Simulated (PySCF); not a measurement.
A structure optimised at PBE-D3(BJ)/def2-SVP, used in a PySCF frequency run:

```xyz
5

Sn    -0.6921    -0.2695     0.0000
F     -1.4354     0.6731     1.5301
F     -1.4354     0.6731    -1.5301
Br     1.7616     0.0933     0.0000
H     -1.2145    -1.9050     0.0000
```

Question: Write its SMILES, formula and point group.

Answer: [F][SnH]([F])[Br], BrF2HSn, Cs

Question: What are its rotational constants (standard atomic weights)?

Answer: 4.2419, 1.2185, 1.0673 GHz
